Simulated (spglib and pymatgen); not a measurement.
```yaml
crystal:
  lattice:
    - [5.08241, 0.00000, 0.00000]
    - [0.00000, 4.92580, 0.00000]
    - [-3.49204, 0.00000, 12.17788]
  atoms:
    - { symbol: V, position: [0.38401, 0.22538, 0.43270] }
    - { symbol: V, position: [0.61599, 0.77462, 0.56730] }
    - { symbol: V, position: [0.61599, 0.72538, 0.06730] }
    - { symbol: V, position: [0.38401, 0.27462, 0.93270] }
    - { symbol: Te, position: [0.17710, 0.20080, 0.16608] }
    - { symbol: Te, position: [0.82290, 0.79920, 0.83392] }
    - { symbol: Te, position: [0.82290, 0.70080, 0.33392] }
    - { symbol: Te, position: [0.17710, 0.29920, 0.66608] }
    - { symbol: O, position: [0.05587, 0.39109, 0.33948] }
    - { symbol: O, position: [0.94413, 0.60891, 0.66052] }
    - { symbol: O, position: [0.94413, 0.89109, 0.16052] }
    - { symbol: O, position: [0.05587, 0.10891, 0.83948] }
    - { symbol: O, position: [0.42936, 0.07731, 0.29765] }
    - { symbol: O, position: [0.57064, 0.92269, 0.70235] }
    - { symbol: O, position: [0.57064, 0.57731, 0.20235] }
    - { symbol: O, position: [0.42936, 0.42269, 0.79765] }
    - { symbol: O, position: [0.37168, 0.44942, 0.56953] }
    - { symbol: O, position: [0.62832, 0.55058, 0.43047] }
    - { symbol: O, position: [0.62832, 0.94942, 0.93047] }
    - { symbol: O, position: [0.37168, 0.05058, 0.06953] }
    - { symbol: O, position: [0.25922, 0.55118, 0.98533] }
    - { symbol: O, position: [0.74078, 0.44882, 0.01467] }
    - { symbol: O, position: [0.74078, 0.05118, 0.51467] }
    - { symbol: O, position: [0.25922, 0.94882, 0.48533] }
```

### Question
Write the same structure as an XYZ file.

### Answer

```xyz
24
Lattice="5.0824 0.0000 0.0000 0.0000 4.9258 0.0000 -3.4920 0.0000 12.1779" Properties=species:S:1:pos:R:3 pbc="T T T"
V      0.4407     1.1102     5.2694
V      1.1497     3.8156     6.9085
V      2.8957     3.5731     0.8196
V     -1.3053     1.3527    11.3583
Te     0.3201     0.9891     2.0225
Te     1.2702     3.9367    10.1554
Te     3.0163     3.4520     4.0664
Te    -1.4259     1.4738     8.1114
O     -0.9015     1.9264     4.1341
O      2.4919     2.9994     8.0437
O      4.2379     4.3893     1.9548
O     -2.6475     0.5365    10.2231
O      1.1428     0.3808     3.6247
O      0.4476     4.5450     8.5531
O      2.1936     2.8437     2.4642
O     -0.6032     2.0821     9.7137
O     -0.0998     2.2138     6.9357
O      1.6902     2.7120     5.2422
O     -0.0559     4.6767    11.3312
O      1.6462     0.2491     0.8467
O     -2.1234     2.7150    11.9992
O      3.7137     2.2108     0.1786
O      1.9677     0.2521     6.2676
O     -0.3773     4.6737     5.9103
```

Coordinates from mp-30525 of the Materials Project (computed, not measured). By spglib and pymatgen, symprec 0.01 Å.
